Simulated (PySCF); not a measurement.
Gas-phase reaction: 2 Ge(CH3)4 ⇌ 2 GeH3 + 2 CH3 + 3 C2H4

Method: PySCF energies (xtb for GFN2) plus ideal-gas RRHO corrections (1 bar). † marks an energy on the PBE0/def2-TZVP geometry and frequencies; other levels use their own. MP2 freezes the core. 6-31G* has spherical d functions here. Open shells (unrestricted): GeH3 (multiplicity 2), CH3 (multiplicity 2); the rest are closed-shell singlets. GFN2 has no spin-polarisation term. B3LYP is the form with VWN-RPA correlation. Ge: all electrons, no relativistic terms. GeH3: computed as isolated molecules; such fragments, hydroxides, amides, oligomers or adducts are transient or little studied in the gas. MP2 isn't extrapolated to the basis-set limit.

| level | ΔH°(298 K), kJ |
|---|---|
| B3LYP/6-31G* | ? |
| B3LYP/def2-TZVP† | 994 |
| BLYP/def2-TZVP† | ? |
| GFN2-xTB | ? |
| HF/6-31G* | 803 |
| HF/def2-TZVP† | ? |
| MP2/def2-SVP† | 1111 |
| PBE0/def2-SVP† | 1126 |
| PBE0/def2-TZVP | 1110 |
| r2SCAN/def2-TZVP† | 1081 |
| LDA/def2-TZVP† | 1313 |

Q: Fill in the missing entries.

A: 
- B3LYP/6-31G*, ΔH°(298 K), kJ: 1020
- BLYP/def2-TZVP†, ΔH°(298 K), kJ: 937
- GFN2-xTB, ΔH°(298 K), kJ: 1070
- HF/def2-TZVP†, ΔH°(298 K), kJ: 784
